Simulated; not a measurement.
Input (HF/STO-3G):

Input for the program:
```yaml
crystal:
  periodic: [false, false, false]
  atoms:
    - {symbol: C, position_ang: [1.61867500, 0.01151400, -0.05790500]}
    - {symbol: C, position_ang: [0.15210900, 0.08236000, 0.04169700]}
    - {symbol: C, position_ang: [-0.93394300, 0.66228200, 0.42136100]}
    - {symbol: C, position_ang: [-1.12049600, -0.63363000, -0.32277600]}
    - {symbol: H, position_ang: [1.98897300, -0.90367400, 0.41198800]}
    - {symbol: H, position_ang: [1.92841200, -0.02334400, -1.10592000]}
    - {symbol: H, position_ang: [2.09549300, 0.86826300, 0.41995400]}
    - {symbol: H, position_ang: [-1.43204400, 1.47774200, 0.91417100]}
    - {symbol: H, position_ang: [-1.40800900, -1.53412600, 0.22085200]}
    - {symbol: H, position_ang: [-1.47089500, -0.62001200, -1.35530900]}
basis:
  gaussian:
    orbitals: STO-3G
hamiltonian:
  xc: {name: HF}
relax: {f_tol: 0.003, max_steps: 120}
```

Output:

```
Functional definition: HF
integrals: 0.00 GiB planned
388 factors; integrals over basis functions are off by at most 1.4e-5 eV
mean field: 0.05 GiB planned
mean field evaluation 1: about -4162.2290 eV, gradient 1.4e1 eV
mean field evaluation 2: about -4162.3271 eV, gradient 1.4e1 eV
mean field evaluation 4: about -4163.1054 eV, gradient 1.8e0 eV
mean field evaluation 8: about -4163.1138 eV, gradient 1.8e-5 eV
mean field -4163.11384505 eV, -152.9916119455 hartree, gradient 3.8e-5 eV, S^2 0.000000; 0 other end points of the search recorded, 0 dependent functions left out
the calculation of the forces begins
reference -4163.11384505 eV, -152.9916119455 hartree; 15, 15 occupied and 11, 11 virtual orbitals, 388 factors
relax step   1: F+E_penalty+E_count = -4163.11384505 eV  Δ(F+E_penalty+E_count) = +0.000e0 eV  max|allowed force component| = 2.126e0 eV/Å  Δτ_max = 0.0000 Å  (24 SCF iters, accepted)
these checks for a lower state are left out or cut short: starts, cluster_reference, orbital_swaps, neighbouring_geometries, increment
integrals: 0.00 GiB planned
388 factors; integrals over basis functions are off by at most 1.4e-5 eV
mean field: 0.05 GiB planned
mean field evaluation 16: about -4163.1427 eV, gradient 8.9e-6 eV
mean field -4163.14270466 eV, -152.9926725166 hartree, gradient 8.9e-6 eV, S^2 0.000000; 0 other end points of the search recorded, 0 dependent functions left out
the calculation of the forces begins
reference -4163.14270466 eV, -152.9926725166 hartree; 15, 15 occupied and 11, 11 virtual orbitals, 388 factors
relax step   2: F+E_penalty+E_count = -4163.14270466 eV  Δ(F+E_penalty+E_count) = -2.886e-2 eV  max|allowed force component| = 3.030e-1 eV/Å  Δτ_max = 0.0172 Å  (27 SCF iters, accepted)
these checks for a lower state are left out or cut short: starts, cluster_reference, orbital_swaps, neighbouring_geometries, increment
integrals: 0.00 GiB planned
388 factors; integrals over basis functions are off by at most 1.4e-5 eV
mean field: 0.05 GiB planned
mean field -4163.14392162 eV, -152.9927172393 hartree, gradient 8.9e-6 eV, S^2 0.000000; 0 other end points of the search recorded, 0 dependent functions left out
the calculation of the forces begins
reference -4163.14392162 eV, -152.9927172393 hartree; 15, 15 occupied and 11, 11 virtual orbitals, 388 factors
relax step   3: F+E_penalty+E_count = -4163.14392162 eV  Δ(F+E_penalty+E_count) = -1.217e-3 eV  max|allowed force component| = 2.657e-2 eV/Å  Δτ_max = 0.0051 Å  (29 SCF iters, accepted)
these checks for a lower state are left out or cut short: starts, cluster_reference, orbital_swaps, neighbouring_geometries, increment
integrals: 0.00 GiB planned
388 factors; integrals over basis functions are off by at most 1.4e-5 eV
mean field: 0.05 GiB planned
mean field evaluation 32: about -4163.1440 eV, gradient 8.9e-6 eV
mean field -4163.14397977 eV, -152.9927193761 hartree, gradient 8.9e-6 eV, S^2 0.000000; 0 other end points of the search recorded, 0 dependent functions left out
the calculation of the forces begins
reference -4163.14397977 eV, -152.9927193761 hartree; 15, 15 occupied and 11, 11 virtual orbitals, 388 factors
relax step   4: F+E_penalty+E_count = -4163.14397977 eV  Δ(F+E_penalty+E_count) = -5.814e-5 eV  max|allowed force component| = 1.965e-2 eV/Å  Δτ_max = 0.0018 Å  (29 SCF iters, accepted)
these checks for a lower state are left out or cut short: starts, cluster_reference, orbital_swaps, neighbouring_geometries, increment
integrals: 0.00 GiB planned
388 factors; integrals over basis functions are off by at most 1.4e-5 eV
mean field: 0.05 GiB planned
mean field -4163.14399986 eV, -152.9927201144 hartree, gradient 8.9e-6 eV, S^2 0.000000; 0 other end points of the search recorded, 0 dependent functions left out
the calculation of the forces begins
reference -4163.14399986 eV, -152.9927201144 hartree; 15, 15 occupied and 11, 11 virtual orbitals, 388 factors
relax step   5: F+E_penalty+E_count = -4163.14399986 eV  Δ(F+E_penalty+E_count) = -2.009e-5 eV  max|allowed force component| = 7.242e-3 eV/Å  Δτ_max = 0.0015 Å  (29 SCF iters, accepted)
these checks for a lower state are left out or cut short: starts, cluster_reference, orbital_swaps, neighbouring_geometries, increment
integrals: 0.00 GiB planned
388 factors; integrals over basis functions are off by at most 1.4e-5 eV
mean field: 0.05 GiB planned
mean field -4163.14400128 eV, -152.9927201666 hartree, gradient 8.9e-6 eV, S^2 0.000000; 0 other end points of the search recorded, 0 dependent functions left out
the calculation of the forces begins
reference -4163.14400128 eV, -152.9927201666 hartree; 15, 15 occupied and 11, 11 virtual orbitals, 388 factors
relax step   6: F+E_penalty+E_count = -4163.14400128 eV  Δ(F+E_penalty+E_count) = -1.420e-6 eV  max|allowed force component| = 1.545e-3 eV/Å  Δτ_max = 0.0005 Å  (29 SCF iters, accepted)
integrals: 0.00 GiB planned
388 factors; integrals over basis functions are off by at most 1.4e-5 eV
mean field: 0.05 GiB planned
mean field evaluation 64: about -4163.1440 eV, gradient 2.7e-2 eV
mean field -4163.14400128 eV, -152.9927201666 hartree, gradient 8.9e-6 eV, S^2 0.000000; 1 other end points of the search recorded, 0 dependent functions left out
the calculation of the forces begins
reference -4163.14400128 eV, -152.9927201666 hartree; 15, 15 occupied and 11, 11 virtual orbitals, 388 factors
Total energy: -4163.14400128 eV, -152.9927201666 hartree
Atom 0 at     1.637113     0.007019    -0.061248 Å, force     0.000167     0.000942     0.000540 eV/Å
Atom 1 at     0.141994     0.074665     0.037637 Å, force    -0.000466    -0.000484    -0.000262 eV/Å
Atom 2 at    -0.933146     0.654575     0.416860 Å, force     0.001407    -0.000927    -0.000594 eV/Å
Atom 3 at    -1.129866    -0.627804    -0.319024 Å, force    -0.001545     0.000019     0.000073 eV/Å
Atom 4 at     2.007723    -0.897204     0.417731 Å, force    -0.000707     0.000095     0.000583 eV/Å
Atom 5 at     1.946999    -0.014499    -1.104271 Å, force    -0.000737     0.000528    -0.000164 eV/Å
Atom 6 at     2.092439     0.868488     0.420207 Å, force     0.001094    -0.000281    -0.000207 eV/Å
Atom 7 at    -1.431134     1.469078     0.909110 Å, force     0.000078     0.000490     0.000281 eV/Å
Atom 8 at    -1.425753    -1.526564     0.216800 Å, force     0.000348    -0.000089    -0.000302 eV/Å
Atom 9 at    -1.488094    -0.620379    -1.345690 Å, force     0.000362    -0.000294     0.000051 eV/Å
Dipole moment:     0.153534     0.070496     0.034760 e Å
```

The geometry given is a B3LYP-D3(BJ)/def2-TZVP minimum.
